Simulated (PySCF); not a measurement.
A structure optimised at PBE-D3(BJ)/def2-SVP, used in a PySCF frequency run:

```
C
C 1 1.3403
H 2 1.0991 1 118.01
H 2 1.0995 3 119.70 1 180.00
O 1 1.4166 2 127.82 3 180.00
B 5 1.4044 1 94.06 2 180.00
O 6 1.3445 5 124.63 1 180.00
H 7 0.9737 6 112.54 5 180.00
C 1 1.5158 2 137.50 3 0.00
O 9 1.2123 1 133.49 2 0.00
```
Charge 0, spin multiplicity 1.

Problem. Write its SMILES, formula and point group.

Solution. C=C1OB(O)C1=O, C3H3BO3, Cs

Problem. What are its rotational constants (standard atomic weights)?

Solution. 4.3427, 2.4323, 1.5591 GHz
